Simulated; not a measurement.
AlF, charge +1, doublet, geometry from GFN2-xTB (such geometries of metal compounds can be far from the true shape) (a state made from the parent by changing its charge; the spin is typed, not shown lowest), atoms displaced at random by about 0.03 Å a coordinate; PBE/def2-TZVP, gradient.

The program was given this input:
Input for the program:
```yaml
crystal:
  periodic: [false, false, false]
  atoms:
    - {symbol: Al, position_ang: [0.02950449, 0.01295020, -0.59685294]}
    - {symbol: F, position_ang: [-0.01109897, -0.02297770, 0.92398850]}
basis:
  gaussian:
    orbitals: def2-TZVP
hamiltonian:
  xc: pbe
total_charge: 1
magnetization: {spin_polarized: true, initial_magnetization: 1}
output: {forces: true}
```

Q: Predict the main parts of the log of this run.

A: 
```
Functional definition: PBE
415 factors; their error is unknown
mean field evaluation 1: about -9280.5576 eV, gradient 8.5e1 eV
mean field evaluation 2: about -9000.6517 eV, gradient 1.8e2 eV
mean field evaluation 4: about -9300.6768 eV, gradient 6.1e0 eV
mean field evaluation 8: about -9300.7592 eV, gradient 1.3e-1 eV
mean field evaluation 16: about -9300.7549 eV, gradient 2.2e-5 eV
mean field -9300.75494704 eV, -341.7964400254 hartree, gradient 2.2e-5 eV, S^2 0.750665; 0 other end points of the search recorded, 0 dependent functions left out
the calculation of the forces begins
reference -9300.75497913 eV, -341.7964412050 hartree; 11, 10 occupied and 57, 58 virtual orbitals, 415 factors
Total energy: -9300.75497913 eV, -341.7964412050 hartree
Atom 0 at     0.029504     0.012950    -0.596853 Å, force     0.116767     0.103321    -4.373632 eV/Å
Atom 1 at    -0.011099    -0.022978     0.923988 Å, force    -0.116767    -0.103321     4.373632 eV/Å
Dipole moment:     0.026200     0.023183    -0.981359 e Å
```
